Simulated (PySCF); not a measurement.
Gas-phase reaction: 2 IF5 + Cl2 → 2 ICl + 5 F2

Energies from PySCF, thermal terms from the rigid-rotor harmonic-oscillator model, ideal gas at 1 bar. † marks an energy on the PBE0/def2-TZVP geometry and frequencies. CCSD(T) freezes the core. All species are closed-shell singlets. B3LYP is the form with VWN-RPA correlation. I: scalar-relativistic def2 core potential, no spin-orbit coupling. CCSD(T) isn't extrapolated to the basis-set limit; its ΔH°(298 K) is 1242.7 kJ in def2-SVP and 1591.4 kJ in def2-TZVPP. The harmonic model lacks anharmonicity and excited electronic states, which grow with temperature; levels with a mode under 35 cm⁻¹ are left out.

ΔH° and ΔS° at 298 K: B3LYP/def2-TZVP† 1654 kJ, 606 J/K; BLYP/def2-TZVP† 1628 kJ, 606 J/K; CCSD(T)/def2-SVP† 1243 kJ, 606 J/K.

Question: With the heat capacities included, give log10 K (1 bar) at 500, 600, 1200, 1600, 1800 K from B3LYP/def2-TZVP†, BLYP/def2-TZVP†, CCSD(T)/def2-SVP†.

Answer: 
```json
[
 {"T (K)": "500", "B3LYP/def2-TZVP†": "-141.3", "BLYP/def2-TZVP†": "-138.6", "CCSD(T)/def2-SVP†": "-98.3"},
 {"T (K)": "600", "B3LYP/def2-TZVP†": "-112.6", "BLYP/def2-TZVP†": "-110.4", "CCSD(T)/def2-SVP†": "-76.8"},
 {"T (K)": "1200", "B3LYP/def2-TZVP†": "-41.5", "BLYP/def2-TZVP†": "-40.4", "CCSD(T)/def2-SVP†": "-23.6"},
 {"T (K)": "1600", "B3LYP/def2-TZVP†": "-24.0", "BLYP/def2-TZVP†": "-23.1", "CCSD(T)/def2-SVP†": "-10.6"},
 {"T (K)": "1800", "B3LYP/def2-TZVP†": "-18.2", "BLYP/def2-TZVP†": "-17.4", "CCSD(T)/def2-SVP†": "-6.3"}
]
```
